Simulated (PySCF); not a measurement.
Gas-phase reaction: 2 SnHCl + H2O2 → 2 SnO + 2 Cl + 4 H

Energies from PySCF (xtb for GFN2), thermal terms from the rigid-rotor harmonic-oscillator model, ideal gas at 1 bar. † marks an energy on the PBE0/def2-TZVP geometry and frequencies; other levels use their own. MP2 freezes the core. Open shells (unrestricted): Cl (multiplicity 2), H (multiplicity 2); the rest are closed-shell singlets. GFN2 has no spin-polarisation term. Spin-orbit splitting is ignored; it lowers the true energy and changes the entropy of Cl. Sn: scalar-relativistic def2 core potential, no spin-orbit coupling. SnHCl: computed as isolated molecules; such fragments, hydroxides, amides, oligomers or adducts are transient or little studied in the gas. MP2 isn't extrapolated to the basis-set limit. Warning, point group unlike the PBE0 one: H2O2 (GFN2-xTB).

```csv
level,"ΔH°(298 K), kJ"
BLYP/def2-TZVP†,(withheld)
GFN2-xTB,(withheld)
MP2/def2-TZVPP†,1129
PBE0/def2-QZVP†,1275
PBE0/def2-SVP†,1306
ωB97X-V/def2-TZVP†,(withheld)
```

What belongs in the gaps?


- BLYP/def2-TZVP†, ΔH°(298 K), kJ: 1188
- GFN2-xTB, ΔH°(298 K), kJ: 1569
- ωB97X-V/def2-TZVP†, ΔH°(298 K), kJ: 1291
